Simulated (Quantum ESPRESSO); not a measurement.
Field gradients of Rb2TlInCl6 from a PBE PAW density (pw.x of a modified build of Quantum ESPRESSO, JTH datasets) with the all-electron reconstruction of Petrilli and co-workers, 25 Ha, k-mesh 4×4×4 through Γ:

```
CELL_PARAMETERS angstrom
      0.00000     5.58870     5.58870
      5.58870     0.00000     5.58870
      5.58870     5.58870     0.00000
ATOMIC_POSITIONS crystal
  Rb 0.75000 0.75000 0.75000
  Rb 0.25000 0.25000 0.25000
  Tl 0.50000 0.50000 0.50000
  In 0.00000 0.00000 0.00000
  Cl 0.77198 0.22802 0.22802
  Cl 0.22802 0.77198 0.77198
  Cl 0.22802 0.77198 0.22802
  Cl 0.77198 0.22802 0.77198
  Cl 0.22802 0.22802 0.77198
  Cl 0.77198 0.77198 0.22802
```
Geometry: a computed entry of the Materials Project; it was not checked against measured cells. It is Rb2TlInCl6 in Fm-3m; whether this form has been observed was not checked. Stability against distortions was not tested.

Vzz is the sum of three terms, each taken along its main axis: the smooth valence density, the ions (nucleus and frozen core) with the augmentation charges of all other spheres, and the all-electron minus smooth density in the atom's own sphere. The split hangs on the datasets.  Cores are frozen. Against all-electron runs on small test molecules, this scheme's |Vzz| missed by −3 to −9 % on Cl.

```csv
site,smooth valence density,ions and other spheres,own sphere,Vzz (a.u.)
"Cl (atoms 5, 6, 7, 8, 9, 10)",-0.083,0.183,___,___
```

**Question.** Fill in the missing entries.

**Answer.** 
- Cl (atoms 5, 6, 7, 8, 9, 10), own sphere: 1.198
- Cl (atoms 5, 6, 7, 8, 9, 10), Vzz (a.u.): 1.298
